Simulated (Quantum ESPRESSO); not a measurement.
```
CELL_PARAMETERS angstrom
      4.36116     0.00000     0.00000
     -2.18058     3.77688     0.00000
      0.00000     0.00000     6.60558
ATOMIC_POSITIONS crystal
  Ba 0.66667 0.33333 0.48997
  Ba 0.33333 0.66667 0.98997
  O  0.66667 0.33333 0.88503
  O  0.33333 0.66667 0.38503
```
Geometry: a computed entry of the Materials Project; it was not checked against measured cells. It is BaO in P6₃mc; whether this form has been observed was not checked. Stability against distortions was not tested.

With PBE (a modified build of Quantum ESPRESSO; gradients by PAW reconstruction on its ground state; JTH PAW datasets, 22.5 Ha):

```tsv
quantity	PBE
Vzz Ba (a.u.)	0.382
```

Cores are frozen. Against all-electron runs on small test molecules, this scheme's |Vzz| missed by −2 to +6 % on O. Ba had no test against all-electron runs. Spin–orbit coupling is left out, a limit on Ba.

What does the LDA, on its own JTH datasets and the same geometry, give?


```csv
quantity,LDA,LDA − PBE
Vzz Ba (a.u.),0.396,+0.014
```

As single numbers, gradients under 0.02 a.u. lie near what cutoff and mesh leave (some 0.003 a.u. in our sweeps).
